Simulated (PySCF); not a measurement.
B(H)(OH)(SeH) (BH3OSe), SMILES OB[SeH].

Coordinates come from a PBE0-D3(BJ)/def2-TZVP optimisation. Other conformers were not sampled.

These are PySCF with PBE/def2-TZVPD values and carry that method's errors.

Gas-phase values at a fixed geometry.

The total energy is -2503.05617 hartree. The point group comes out as Cs, the highest occupied level is -6.34 eV and the lowest empty level comes out as -1.28 eV. The orbital gap comes out as 5.07 eV, the dipole moment is 0.357 e·Å and the quadrupole, principal values (traceless, Buckingham form, about the centre of nuclear charge) comes out as -5.15, -1.92, 7.07 D·Å. The mean static polarisability is 50.8 bohr³ (7.52 Å³) and the polarisability, principal values is 41.4, 49.0, 61.8 bohr³.
